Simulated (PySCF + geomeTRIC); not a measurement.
Species: H₆GaSi₂, SMILES `[SiH3][Ga][SiH3]` (charge 0, multiplicity 2).

Problem. Give a relaxed geometry from r2SCAN-D4/def2-TZVP run with PySCF + geomeTRIC.

Solution. the end point of this relaxation (outside a Z-matrix the atoms follow the SMILES, hydrogens last).
Cartesian coordinates (Å) in one orientation:
```xyz
9

Si    -2.152     0.151    -0.093
Ga    -0.035     0.699    -1.159
Si     2.135     0.037    -0.283
H     -2.513    -1.226    -0.542
H     -2.096     0.146     1.397
H     -3.252     1.062    -0.506
H      3.175    -0.038    -1.344
H      2.135    -1.261     0.451
H      2.545     1.105     0.676
```
